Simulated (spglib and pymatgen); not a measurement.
**Zr$_{2}$CoS$_{4}$ structure problem**

Space group Cm (No. 8); a = 13.242 Å, b = 3.660 Å, c = 6.326 Å, α = γ = 90.00°, β = 118.06°

```json
[
 {"atom": "Zr", "site": "2a", "symmetry": "m", "x": "0.4994", "y": "0.0000", "z": "0.4922"},
 {"atom": "Zr", "site": "2a", "symmetry": "m", "x": "0.4976", "y": "0.5000", "z": "0.0054"},
 {"atom": "Co", "site": "2a", "symmetry": "m", "x": "0.3231", "y": "0.0000", "z": "0.9967"},
 {"atom": "S", "site": "2a", "symmetry": "m", "x": "0.1265", "y": "0.5000", "z": "0.2912"},
 {"atom": "S", "site": "2a", "symmetry": "m", "x": "0.1257", "y": "0.0000", "z": "0.7864"},
 {"atom": "S", "site": "2a", "symmetry": "m", "x": "0.3733", "y": "0.0000", "z": "0.7028"},
 {"atom": "S", "site": "2a", "symmetry": "m", "x": "0.3650", "y": "0.5000", "z": "0.2019"}
]
```

### Question
Which reflections appear in the electron diffraction pattern down [210]?

### Answer
one of each Friedel pair, out to 0.90 1/Å (kinematic intensities, thin crystal, no double diffraction; above 0.5 % of the strongest):

| hkl | g (1/Å) | d (Å) | I (%) |
|---|---|---|---|
| 001 | 0.179 | 5.582 | 29 |
| 002 | 0.358 | 2.791 | 17 |
| 003 | 0.537 | 1.861 | 8.7 |
| 004 | 0.717 | 1.396 | 100 |
| 005 | 0.896 | 1.116 | 2.7 |

Coordinates from mp-1215573 of the Materials Project (computed, not measured). By spglib and pymatgen, symprec 0.01 Å.
